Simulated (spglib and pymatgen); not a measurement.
Space group P6₃/mmc (No. 194); a = 4.219 Å, b = 4.219 Å, c = 7.868 Å, α = 90.00°, β = 90.00°, γ = 120.00°

```json
[
 {"atom": "Nd", "site": "2a", "symmetry": "-3m.", "x": "0.0000", "y": "0.0000", "z": "0.0000"},
 {"atom": "P", "site": "2d", "symmetry": "-6m2", "x": "0.6667", "y": "0.3333", "z": "0.2500"},
 {"atom": "Pd", "site": "2c", "symmetry": "-6m2", "x": "0.3333", "y": "0.6667", "z": "0.2500"}
]
```

Problem. Which reflections appear in the electron diffraction pattern down [011]?

Solution. one of each Friedel pair, out to 0.99 1/Å (kinematic intensities, thin crystal, no double diffraction; above 0.5 % of the strongest):

```tsv
hkl	g (1/Å)	d (Å)	I (%)
100	0.274	3.654	30
1 -1 1	0.302	3.314	7.9
0 1 -1	0.302	3.314	7.9
1 -2 2	0.538	1.859	1.7
200	0.547	1.827	8.0
2 -2 2	0.604	1.657	100
0 2 -2	0.604	1.657	100
3 -1 1	0.735	1.360	4.7
2 1 -1	0.735	1.360	4.7
3 -2 2	0.767	1.303	59
1 2 -2	0.767	1.303	59
2 -3 3	0.818	1.222	3.9
1 -3 3	0.818	1.222	3.9
300	0.821	1.218	93
4 -1 1	0.995	1.005	2.5
3 1 -1	0.995	1.005	2.5
```

The structure is the DFT-relaxed one (GGA, GGA+U or r2SCAN) of Materials Project entry mp-3570. (spglib and pymatgen; tolerance 0.01 Å.)
